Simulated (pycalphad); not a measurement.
CALPHAD calculation (pycalphad, COST 507 light-alloy database (1999)), 1 atm. The database dates from 1999; later assessments differ in places, in temperatures and in the compounds included. Phase fractions are per mole of atoms.

**Question.** Give the equilibrium state of Mg-55.05Cu (at.%) at 880 K.

**Answer.** LAVES_C15, fraction 0.530, with 64.8 Cu at.%; LIQUID, fraction 0.470, with 44.1 Cu at.%.

**Question.** Give the equilibrium state of Mg-55.05Cu (at.%) at 680 K.

**Answer.** LAVES_C15, fraction 0.672, with 65.7 Cu at.%; CUMG2, fraction 0.328, with 33.3 Cu at.%.

Database names, with the compositions (at.%) that they take in these runs: LAVES_C15: Cu 64-67 Mg 33-36; CUMG2: Mg 67 Cu 33.
